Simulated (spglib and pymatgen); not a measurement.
**Ti2SbP in P6₃/mmc**

Space group P6₃/mmc (No. 194); a = b = 3.6366 Å, c = 12.5931 Å, α = β = 90.00°, γ = 120.00°

```json
[
 {"atom": "Ti", "site": "4f", "symmetry": "3m.", "x": "0.3333", "y": "0.6667", "z": "0.1006"},
 {"atom": "Sb", "site": "2d", "symmetry": "-6m2", "x": "0.6667", "y": "0.3333", "z": "0.2500"},
 {"atom": "P", "site": "2a", "symmetry": "-3m.", "x": "0.0000", "y": "0.0000", "z": "0.0000"}
]
```

Q: Do the factor-group analysis of the Γ-point phonons.

A: Point group 6/mmm, 8 atoms in the primitive cell, 24 modes. Γ = A1g + 2B1g + E1g + 2E2g + 3A2u + 2B2u + 3E1u + 2E2u. Acoustic: A2u + E1u. IR active: 2A2u + 2E1u. Raman active: A1g + E1g + 2E2g. Silent: 2B1g + 2B2u + 2E2u. (Labels as in phonopy's character tables, standard setting.)

Structure: Materials Project mp-5244, relaxed with DFT. (spglib and pymatgen; tolerance 0.01 Å.)
